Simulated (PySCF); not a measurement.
Metal–ligand bonds in Ti(OCH3)3–Y. All species are isolated molecules in the gas phase. One relaxed conformer stands for each flexible species; it need not be the lowest. Multiplicities are imposed; where one is given, others were not computed. Strings in code marks are SMILES.

The charge on the central atom (Mulliken) from two functionals at the same geometries (TPSS-D3(BJ)/def2-SVP), both in PySCF: PBE-D3(BJ)/def2-TZVP and TPSSh-D3(BJ)/def2-TZVP. 

```csv
species,TPSSh-D3(BJ)/def2-TZVP (e)
Y = Cl ([Ti(OCH3)3(Cl)]),1.46
Y = F,1.59
Y = SH ([Ti(OCH3)3(SH)]),1.40
```

Task: What does PBE-D3(BJ)/def2-TZVP give for each?

Result: 
- Y = Cl ([Ti(OCH3)3(Cl)]): 1.25
- Y = F: 1.37
- Y = SH ([Ti(OCH3)3(SH)]): 1.21
Over these rows, drawn at random from the members with no instability flagged (it was tested for open shells, ions and some series alone), PBE minus TPSSh-D3(BJ): mean -0.21 e, from -0.22 e to -0.19 e.
